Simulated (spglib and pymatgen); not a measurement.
# CuHIO$_{4}$ structure problem

Space group Pnma (No. 62); a = 10.8068 Å, b = 6.8043 Å, c = 4.8977 Å, α = 90.00°, β = 90.00°, γ = 90.00°

```csv
atom,site,symmetry,x,y,z
Cu,4a,-1,0.0000,0.0000,0.0000
H,4c,.m.,0.0165,0.7500,0.3947
I,4c,.m.,0.2453,0.7500,0.0069
O,4c,.m.,0.1126,0.2500,0.3052
O,8d,1,0.3383,0.0480,0.3174
O,4c,.m.,0.0346,0.7500,0.1953
```

Primitive lattice vectors (Å):
```
10.8068   0.0000   0.0000
 0.0000   6.8043   0.0000
 0.0000   0.0000   4.8977
```

**Question.** Give the reciprocal lattice vectors (with 2π) and the volume of the Brillouin zone.

**Answer.** rows in 1/Å:
```
0.5814  0.0000  0.0000
0.0000  0.9234  0.0000
0.0000  0.0000  1.2829
```

Zone volume 0.6888 Å⁻³.

**Question.** How many irreducible k-points remain of a Γ-centred 4×8×10 mesh, with time reversal?

**Answer.** 90 of 320.

Structure: Materials Project mp-697072, relaxed with DFT. By spglib and pymatgen, symprec 0.01 Å.
